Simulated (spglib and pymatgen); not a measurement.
# YbIn4Pd in Cmcm

Space group Cmcm (No. 63); a = 4.4899 Å, b = 16.8623 Å, c = 7.6368 Å, α = β = γ = 90.00°

```json
[
 {"atom": "Yb", "site": "4c", "symmetry": "m2m", "x": "0.0000", "y": "0.1282", "z": "0.2500"},
 {"atom": "In", "site": "8f", "symmetry": "m..", "x": "0.0000", "y": "0.3179", "z": "0.0485"},
 {"atom": "In", "site": "4c", "symmetry": "m2m", "x": "0.0000", "y": "0.0653", "z": "0.7500"},
 {"atom": "In", "site": "4b", "symmetry": "2/m..", "x": "0.0000", "y": "0.5000", "z": "0.0000"},
 {"atom": "Pd", "site": "4c", "symmetry": "m2m", "x": "0.0000", "y": "0.2275", "z": "0.7500"}
]
```

All Pd atoms are moved by 0.15 Å along [111], the rest is kept.

Question: Give the symmetry of the changed crystal and its independent sites.

Answer: Triclinic, point group 1 (order 1, from 8), Pearson symbol aP12. Geometry alone; nothing is said of energy. Sites in one of the equivalent settings:

Space group P1 (No. 1); a = 4.490 Å, b = 7.637 Å, c = 8.725 Å, α = γ = 90.00°, β = 104.91°

| atom | site | symmetry | x | y | z |
|---|---|---|---|---|---|
| Yb | 1a | 1 | 0.8718 | 0.7500 | 0.7435 |
| Yb | 1a | 1 | 0.1282 | 0.2500 | 0.2565 |
| In | 1a | 1 | 0.3179 | 0.4515 | 0.6358 |
| In | 1a | 1 | 0.6821 | 0.5485 | 0.3642 |
| In | 1a | 1 | 0.6821 | 0.9515 | 0.3642 |
| In | 1a | 1 | 0.3179 | 0.0485 | 0.6358 |
| In | 1a | 1 | 0.9347 | 0.2500 | 0.8694 |
| In | 1a | 1 | 0.0653 | 0.7500 | 0.1306 |
| In | 1a | 1 | 0.5000 | 0.5000 | 0.0000 |
| In | 1a | 1 | 0.5000 | 0.0000 | 0.0000 |
| Pd | 1a | 1 | 0.7725 | 0.2579 | 0.5608 |
| Pd | 1a | 1 | 0.2275 | 0.7579 | 0.4707 |

The structure is the DFT-relaxed one (GGA, GGA+U or r2SCAN) of Materials Project entry mp-567404. (spglib and pymatgen; tolerance 0.01 Å.)
